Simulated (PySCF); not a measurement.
Gas-phase reaction: 2 (H2SiO)3 + 3 H → 3 Si2H5 + 6 O

Method: PySCF energies (xtb for GFN2) plus ideal-gas RRHO corrections (1 bar). † marks an energy on the PBE0/def2-TZVP geometry and frequencies; other levels use their own. 6-31G* has spherical d functions here. Open shells (unrestricted): H (multiplicity 2), Si2H5 (multiplicity 2), O (multiplicity 3); the rest are closed-shell singlets. GFN2 has no spin-polarisation term. Spin-orbit splitting is ignored; it lowers the true energy and changes the entropy of O. B3LYP is the form with VWN-RPA correlation. (H2SiO)3, Si2H5: computed as isolated molecules; such fragments, hydroxides, amides, oligomers or adducts are transient or little studied in the gas.

| level | ΔH°(298 K), kJ |
|---|---|
| B3LYP/def2-TZVP† | ___ |
| GFN2-xTB | 6137 |
| HF/6-31G* | ___ |
| HF/def2-TZVP† | ___ |
| PBE/def2-TZVP† | 3846 |
| ωB97M-V/def2-TZVP† | 3913 |
| ωB97X-V/def2-TZVP† | 3868 |

Problem. Some entries are withheld; supply them.

Solution. 
- B3LYP/def2-TZVP†, ΔH°(298 K), kJ: 3738
- HF/6-31G*, ΔH°(298 K), kJ: 2490
- HF/def2-TZVP†, ΔH°(298 K), kJ: 2712
